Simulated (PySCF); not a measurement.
Gas-phase reaction: 2 Br2 + 4 SnCl3 → SnBr4 + 3 SnCl4

Computed with PySCF and rigid-rotor harmonic-oscillator thermochemistry at 1 bar. † marks an energy on the PBE0/def2-TZVP geometry and frequencies; other levels use their own. Open shells (unrestricted): SnCl3 (multiplicity 2); the rest are closed-shell singlets. Sn: scalar-relativistic def2 core potential, no spin-orbit coupling. Br: all electrons, no relativistic terms. SnCl3: computed as isolated molecules; such fragments, hydroxides, amides, oligomers or adducts are transient or little studied in the gas.

```csv
level,"ΔH°(298 K), kJ"
BLYP/def2-TZVP†,-595
HF/def2-TZVP†,?
M06-2X/def2-TZVP†,-781
PBE/def2-SVP,-674
PBE/def2-TZVP†,?
LDA/def2-TZVP†,?
ωB97X-V/def2-TZVP†,-830
```

Question: Some entries are withheld; supply them.

Answer: 
- HF/def2-TZVP†, ΔH°(298 K), kJ: -735
- PBE/def2-TZVP†, ΔH°(298 K), kJ: -675
- LDA/def2-TZVP†, ΔH°(298 K), kJ: -768
